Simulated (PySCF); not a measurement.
Gas-phase reaction: CH2NH + 4 CH → C4H6 (butadiene) + HCN

Energies from PySCF (xtb for GFN2), thermal terms from the rigid-rotor harmonic-oscillator model, ideal gas at 1 bar. † marks an energy on the PBE0/def2-TZVP geometry and frequencies; other levels use their own. Open shells (unrestricted): CH (multiplicity 2, electronic degeneracy 4); the rest are closed-shell singlets. GFN2 has no spin-polarisation term. Spin-orbit splitting is ignored; it lowers the true energy and changes the entropy of CH. B3LYP is the form with VWN-RPA correlation. CH2NH: computed as isolated molecules; such fragments, hydroxides, amides, oligomers or adducts are transient or little studied in the gas. The harmonic model lacks anharmonicity and excited electronic states, which grow with temperature; levels with a mode under 35 cm⁻¹ are left out. Internal rotation in C4H6 (butadiene) is treated as a harmonic vibration of one conformer, which makes the entropy rough. Warning, spin contamination: CH (B3LYP/def2-TZVP†, M06-2X/def2-TZVP†, PBE/def2-SVP, PBE/def2-TZVP†, PBE0/def2-QZVP†, PBE0/def2-SVP†, r2SCAN/def2-TZVP†, ωB97X-V/def2-TZVP†).

```
level               ΔE electronic, kJ  ΔH°(298 K), kJ  ΔS°(298 K), J/K  ΔG°(1800 K), kJ
------------------  -----------------  --------------  ---------------  ---------------
B3LYP/def2-TZVP†                -2262           -2190             -481            -1308
GFN2-xTB                        -2619           -2547             -478            -1670
M06-2X/def2-TZVP†               -2317           -2244             -481            -1362
PBE/def2-SVP                    -2435           -2364             -481            -1486
PBE/def2-TZVP†                  -2388           -2316             -481            -1434
PBE0/def2-QZVP†                 -2334           -2261             -481            -1380
PBE0/def2-SVP†                  -2380           -2308             -481            -1426
r2SCAN/def2-TZVP†               -2325           -2252             -481            -1371
ωB97X-V/def2-TZVP†              -2287           -2214             -481            -1333
```
ΔH° is lowest at GFN2-xTB and highest at B3LYP/def2-TZVP†. No reference value is set beside these.
